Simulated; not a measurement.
Unnamed-code run on FeGe (I4_1md, 4 atoms in the cell): self-consistent single point.

Method: PBE (plane waves, PAW; the unnamed code).

```yaml
crystal:
  lattice:
    - [-1.61157, 1.61157, 5.45599]
    - [1.61157, -1.61157, 5.45599]
    - [1.61157, 1.61157, -5.45599]
  atoms:
    - { symbol: Fe, position: [0.75000, 0.75000, 0.00000], spin: 4.0 }
    - { symbol: Fe, position: [0.50000, 0.00000, 0.50000], spin: 4.0 }
    - { symbol: Ge, position: [0.16600, 0.16600, 0.00000] }
    - { symbol: Ge, position: [0.91600, 0.41600, 0.50000] }
```
(The spins are starting values, not results.)

Reference input (self-consistent single point, DFT, PBE, plane waves, default PAW files): basis.ecutwfc = 420 eV; kpoints.mp_grid.grid = 7 7 7; hamiltonian.xc = pbe; hamiltonian.pseudopotentials = {kind: paw} (the program's default PAW files); magnetization.spin_polarized = true; scf.occupations.method = gaussian; scf.occupations.width = 0.136 eV. This run's input differs from it in these lines:

Input for the unnamed code:
```diff
@@ -12,3 +12,3 @@
 basis:
-  ecutwfc: 420.0
+  ecutwfc: 630.0
 kpoints:
```

Output, abridged:

```
SCF iter   1: F=—  HF=-17549.982577 eV  |F-HF|=—  |Δ(HF+E_count)|=         —  Δρ=1.31e-1 (↑1.31e-1 ↓8.99e-2)  dr2=9.88e-1  dr2_m=6.19e0  M=4.081 μB ∫|m|=4.853 μB  β_m=0.30  ethr=1.64e-3  ⟨swp⟩=1.1  Hψ=15086  notcnv=0
Mixer restart at iter 1: flushing history
all-band conjugate gradients solve this SCF's bands
preconditioner: auto → Kerker (q_TF=auto, 2.754 Å⁻¹)
spin=Collinear: Kerker preconditioning applied to the charge; magnetization (m = ρ↑ − ρ↓) channel mixes plain (no charge-response kernel on spin).
   [... lines left out ...]
SCF iter  15: F=—  HF=-17550.665423 eV  |F-HF|=—  |Δ(HF+E_count)|=   3.94e-8  Δρ=6.79e-6 (↑3.60e-6 ↓6.79e-6)  dr2=4.16e-8  dr2_m=8.06e-9  M=2.895 μB ∫|m|=3.566 μB  β_m=0.99  ethr=2.81e-10  ⟨swp⟩=2.0  Hψ=5554  notcnv=0  defer=332
SCF iter  16: F=-17550.665423 eV  HF=-17550.665423 eV  |F-HF|=2.53e-8  |Δ(HF+E_count)|=  5.89e-10  Δρ=4.28e-6 (↑2.65e-6 ↓4.28e-6)  dr2=2.69e-8  dr2_m=4.30e-10  M=2.895 μB ∫|m|=3.566 μB  ethr=6.93e-11  ⟨swp⟩=6.8  Hψ=12994  notcnv=0
SCF 1 converged in 16 iterations: F = -17550.665423 eV  dr2 = 2.69e-8
Magnetization: 2.8947 μB (31.4473 up, 28.5527 down)
Absolute magnetization: 3.5662 μB (∫|ρ↑−ρ↓|, with the PAW one-centre terms)
Spin contamination: 0.1141 ħ² per cell (⟨S²⟩ above its minimum at these occupations)
Per-site moments (μB) at R_I (Å): [(1.5796018302477959, 1.0001137530797015), (1.579601830247796, 1.0001137530797017), (-0.06616000525454666, 1.0001137530797017), (-0.06616000525454649, 1.0001137530797015)]
Free energy (F): -17550.665423 eV
Internal energy: -17550.626316 eV  (E = F + TS)
E sigma→0 (E₀):  -17550.645870 eV
Entropy (-TS):   -0.039107 eV (-9.777 meV/atom)
Fermi energy:    14.858392 eV
--- Forces (eV/Å), atoms counted from 1 ---
  atom   1  Fe     0.00000000     0.00000000    -0.26205206
   [... lines left out ...]
  atom   4  Ge    -0.00000000    -0.00000000     0.26205565
--- Stress (GPa, compression-positive) ---
       -2.769298       0.000000      -0.000000
        0.000000      -2.769298       0.000000
       -0.000000       0.000000      -3.365536
  P = ⅓ Tr σ = -2.9680 GPa (-29.680 kbar)
  The stress holds the Pulay correction. Without it, at fixed plane waves, as pw.x and ABINIT print it: P = -2.9762 GPa
```

The run converged in 16 iterations. Against the reference run the free energy falls by 2.2 meV/atom, the pressure stays at -2.97 GPa, the largest force stays at 0.262 eV/Å and the size of the net moment stays at 0.72 μB/atom.

The starting cell was generated: these elements placed on a structure prototype, without a prior relaxation; it need not be a known phase or ordering of this composition. Its lattice was rescaled by a random factor within 2.5 % of one. The magnetic order is the one reached from the typed start; others were not searched systematically. The unnamed code's pressure includes its estimate of the finite-basis (Pulay) stress.

Cost on one core of a shared machine: roughly 70 s.
